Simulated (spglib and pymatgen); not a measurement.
Film: TiCuNi2, Pmmn, origin choice 1 (No. 59), a = 4.2304 Å, b = 5.1798 Å, c = 4.4245 Å, α = β = γ = 90.00°.

Substrate: GaN, P6₃mc (No. 186), a = b = 3.1889 Å, c = 5.1924 Å, α = β = 90.00°, γ = 120.00°; face (110).

### Question
How well do low-index faces of TiCuNi2 match GaN (110)? Give a small common cell within about 3 % in length and 1 % in angle.

### Answer
This is not unique; one that fits is lattice matching after Zur and McGill, cells up to 250 Å², about 3 % in length and 1 % in angle, strain as put on the film; geometry alone, chemistry at the interface ignored.

| film face | film meshes | substrate meshes | area (Å²) | side 1 (Å) | side 2 (Å) | angle (°) | strain 1 (%) | strain 2 (%) |
|---|---|---|---|---|---|---|---|---|
| (100) | 5 | 4 | 114.7 | 5.19 | 22.09 | 90.0 | +0.2 | -0.1 |
| (010) | none | – | – | – | – | – | – | – |
| (001) | 4 | 3 | 86.0 | 5.19 | 16.57 | 90.0 | +0.2 | -2.1 |
| (110) | none | – | – | – | – | – | – | – |

GaN: Coordinates from mp-804 of the Materials Project (computed, not measured).

Structure: Materials Project mp-1079193, relaxed with DFT. Analysis: spglib and pymatgen, 0.01 Å.
